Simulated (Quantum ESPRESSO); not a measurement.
## Quadrupole interaction in RbLaTa2O7

```xyz
11
Lattice="3.9104 0.0000 0.0000 0.0000 3.9104 0.0000 0.0000 0.0000 11.3145" Properties=species:S:1:pos:R:3 pbc="T T T"
Rb     1.9552     1.9552     5.6572
La     1.9552     1.9552     0.0000
Ta     0.0000     0.0000     2.3045
Ta     0.0000     0.0000     9.0099
O      0.0000     0.0000     0.0000
O      0.0000     1.9552     1.8736
O      0.0000     1.9552     9.4409
O      1.9552     0.0000     1.8736
O      1.9552     0.0000     9.4409
O      0.0000     0.0000     4.1069
O      0.0000     0.0000     7.2075
```
The geometry is a computed Materials Project entry, not a measured one. It is RbLaTa2O7 in P4/mmm; whether this form has been observed was not checked. Stability against distortions was not tested. Forces on the atoms reach 0.32 eV/Å at this level. The run has no spin polarisation.

Convention: |Vzz| is the largest principal value, η_Q = (Vxx − Vyy)/Vzz, |C_Q| = |eQVzz/h|. Cores are frozen. Against all-electron runs on small test molecules, this scheme's |Vzz| missed by −2 to +6 % on O. Rb, La, Ta had no test against all-electron runs. Spin–orbit coupling is left out, a limit on La, Ta.

Quadrupole moments taken as inputs (sizes, barn, from the tables of PySCF and pymatgen): ⁸⁵Rb 0.276, ¹³⁹La 0.2, ¹⁸¹Ta 3.17, ¹⁷O 0.0256.

What do the calculations give at each independent site (field gradients by the PAW reconstruction of the field gradient on a scalar-relativistic PBE ground state (a modified build of Quantum ESPRESSO, JTH datasets), 30 Ha, k-mesh 6×6×2 through Γ)?


```json
[
 {"site": "Rb (atom 1)", "site symmetry": "4/mmm", "Vzz (10²¹ V/m²)": "1.75", "η_Q": "0.00", "∣C_Q∣ (MHz)": "11.7 (⁸⁵Rb)"},
 {"site": "La (atom 2)", "site symmetry": "4/mmm", "Vzz (10²¹ V/m²)": "4.12", "η_Q": "0.00", "∣C_Q∣ (MHz)": "19.9 (¹³⁹La)"},
 {"site": "Ta (atoms 3, 4)", "site symmetry": "4mm", "Vzz (10²¹ V/m²)": "-6.88", "η_Q": "0.00", "∣C_Q∣ (MHz)": "528 (¹⁸¹Ta)"},
 {"site": "O1 (atom 5)", "site symmetry": "4/mmm", "Vzz (10²¹ V/m²)": "0.32", "η_Q": "0.00", "∣C_Q∣ (MHz)": "0.20 (¹⁷O)"},
 {"site": "O2 (atoms 6, 7, 8, 9)", "site symmetry": "2mm", "Vzz (10²¹ V/m²)": "-2.61", "η_Q": "0.76", "∣C_Q∣ (MHz)": "1.62 (¹⁷O)"},
 {"site": "O3 (atoms 10, 11)", "site symmetry": "4mm", "Vzz (10²¹ V/m²)": "-4.80", "η_Q": "0.00", "∣C_Q∣ (MHz)": "2.97 (¹⁷O)"}
]
```
